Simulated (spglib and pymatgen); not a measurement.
The cell below is in an arbitrary setting: basis, origin, orientation and order of atoms are not standard.

```yaml
crystal:
  lattice:
    - [0.00000, -4.87225, 0.00000]
    - [5.05475, 4.87225, 0.00000]
    - [-1.04373, -4.87225, 4.93253]
  atoms:
    - { symbol: F, position: [0.95763, 0.50801, 0.55001] }
    - { symbol: F, position: [0.56309, 0.50801, 0.05001] }
    - { symbol: F, position: [0.33295, 0.60589, 0.77257] }
    - { symbol: F, position: [0.93841, 0.60589, 0.27257] }
    - { symbol: O, position: [0.66601, 0.01193, 0.40152] }
    - { symbol: O, position: [0.15953, 0.01193, 0.90152] }
    - { symbol: O, position: [0.23003, 0.10197, 0.42106] }
    - { symbol: O, position: [0.73651, 0.10197, 0.92106] }
    - { symbol: V, position: [0.01376, 0.86193, 0.61662] }
    - { symbol: V, position: [0.08158, 0.86193, 0.11662] }
    - { symbol: V, position: [0.88228, 0.25197, 0.20596] }
    - { symbol: V, position: [0.81446, 0.25197, 0.70596] }
```

Question: Reduce this cell to its standard setting and name the space group.

Answer: Monoclinic, point group 2/m, Pearson symbol mP12; the primitive cell holds 12 atoms. Sites, in one of the equivalent choices of origin:

Space group P2₁/c (No. 14); a = 5.0548 Å, b = 4.8722 Å, c = 5.0417 Å, α = 90.00°, β = 101.95°, γ = 90.00°

```json
[
 {"atom": "V", "site": "4e", "symmetry": "1", "x": "0.6950", "y": "0.0339", "z": "0.2947"},
 {"atom": "O", "site": "4e", "symmetry": "1", "x": "0.4550", "y": "0.2532", "z": "0.4902"},
 {"atom": "F", "site": "4e", "symmetry": "1", "x": "0.0489", "y": "0.8027", "z": "0.3613"}
]
```

Structure: Materials Project mp-754072, relaxed with DFT. Worked out with spglib and pymatgen to 0.01 Å.
